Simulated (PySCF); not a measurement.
Gas-phase reaction: Al + 3 C₂H₆ → AlH₃ + 3 C₂H₅

Computed with PySCF and rigid-rotor harmonic-oscillator thermochemistry at 1 bar. S°(298 K) at PBE0/def2-TZVP differs from the NASA 1993 table for C₂H₅ (+9 J/mol/K); whether the harmonic model or the table's entry is off was not settled. † marks an energy on the PBE0/def2-TZVP geometry and frequencies; other levels use their own. MP2 freezes the core. Open shells (unrestricted): Al (multiplicity 2, electronic degeneracy 6), C₂H₅ (multiplicity 2); the rest are closed-shell singlets. Spin-orbit splitting is ignored; it lowers the true energy and changes the entropy of Al. AlH₃: computed as isolated molecules; such fragments, hydroxides, amides, oligomers or adducts are transient or little studied in the gas. MP2 isn't extrapolated to the basis-set limit; its ΔH°(298 K) is 426.1 kJ in def2-SVP and 428.7 kJ in def2-TZVPP. The harmonic model lacks anharmonicity and excited electronic states, which grow with temperature; levels with a mode under 35 cm⁻¹ are left out. Internal rotation in C₂H₆, C₂H₅ is treated as a harmonic vibration of one conformer, which makes the entropy rough.

ΔH° and ΔS° at 298 K: M06-2X/def2-TZVP† 415 kJ, 129 J/K; MP2/def2-SVP† 426 kJ, 129 J/K; MP2/def2-TZVPP† 429 kJ, 129 J/K; PBE/def2-SVP 405 kJ, 129 J/K; LDA/def2-TZVP† 459 kJ, 129 J/K.

Problem. With the heat capacities included, give log10 K (1 bar) at 600, 1000, 1200, 1400, 1800 K from M06-2X/def2-TZVP†, MP2/def2-SVP†, MP2/def2-TZVPP†, PBE/def2-SVP, LDA/def2-TZVP†.

Solution. 
```tsv
T (K)	M06-2X/def2-TZVP†	MP2/def2-SVP†	MP2/def2-TZVPP†	PBE/def2-SVP	LDA/def2-TZVP†
600	-29.1	-30.0	-30.3	-28.2	-32.9
1000	-14.2	-14.8	-14.9	-13.6	-16.5
1200	-10.4	-10.9	-11.0	-10.0	-12.3
1400	-7.7	-8.1	-8.2	-7.3	-9.4
1800	-4.1	-4.4	-4.5	-3.8	-5.4
```
